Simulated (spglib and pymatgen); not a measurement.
Simulated powder pattern, Co Kα, λ = 1.79026 Å (kinematic, ideal powder, no thermal factors, no anomalous dispersion; the 14 strongest lines at most, above 1 %, up to 2θ = 90°):

```csv
2θ (°),I/Imax (%)
37.17,47
41.25,63
43.56,100
44.50,95
45.04,69
46.29,82
46.37,83
46.43,52
47.98,41
53.35,44
53.55,40
53.70,55
54.29,51
54.65,41
```

Q: To which candidate does the pattern belong?
A. La2Ni7, R-3m, hexagonal axes (No. 166), a = b = 5.0160 Å, c = 36.9762 Å, α = β = 90.00°, γ = 120.00°
B. La2Co7, R-3m, hexagonal axes (No. 166), a = b = 5.0314 Å, c = 37.1332 Å, α = β = 90.00°, γ = 120.00°
C. La7Ir3, P6₃mc (No. 186), a = b = 10.2837 Å, c = 6.4799 Å, α = β = 90.00°, γ = 120.00°
D. LaCu6, P2₁/c (No. 14), a = 5.0891 Å, b = 10.1112 Å, c = 8.0948 Å, α = γ = 90.00°, β = 92.86°

A: D, LaCu6, P2₁/c (No. 14), a = 5.0891 Å, b = 10.1112 Å, c = 8.0948 Å, α = γ = 90.00°, β = 92.86°

Other candidates: La2Ni7, DFT-relaxed, Materials Project mp-1188908; La7Ir3, DFT-relaxed, Materials Project mp-1105837; La2Co7, DFT-relaxed, Materials Project mp-1189382.

The structure is the DFT-relaxed one (GGA, GGA+U or r2SCAN) of Materials Project entry mp-30590. (spglib and pymatgen; tolerance 0.01 Å.)
